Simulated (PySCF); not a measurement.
Worked example: oscillator strength and radiative lifetime

Al(H)2(iPr) (C3H9Al), SMILES C[CH](C)[AlH2].

Geometry optimised at PBE0-D3(BJ)/def2-SVP.

TDA-PBE/def2-SVPD (PySCF) puts the first singlet state with f over 0.02 at 6.51 eV (vertical), with the transition dipole (0.522, -0.105, 0.000) in atomic units.

Q: Find the oscillator strength, the wavelength and the radiative lifetime that this transition would have in vacuum if emission retraced absorption.

A: 
|μ|² = 0.2835 au, so |μ| = 1.35 D. ΔE = 6.51/27.211 = 0.2392 hartree. f = (2/3) ΔE |μ|² = 0.045 (the program prints 0.045).
λ = 1239.84/6.51 = 190 nm; ν = 52507 cm⁻¹.
Einstein's coefficient A = 0.6670 ν² f s⁻¹ (ν in cm⁻¹) = 8.3e7 s⁻¹, so τ = 1/A = 12 ns. This state is S6; the lower singlets have f = 0.000, 0.000, 0.002, 0.006, 0.000. The figure is the radiative limit of this one transition; relaxation, internal conversion, crossing to triplets and a medium change what is measured.
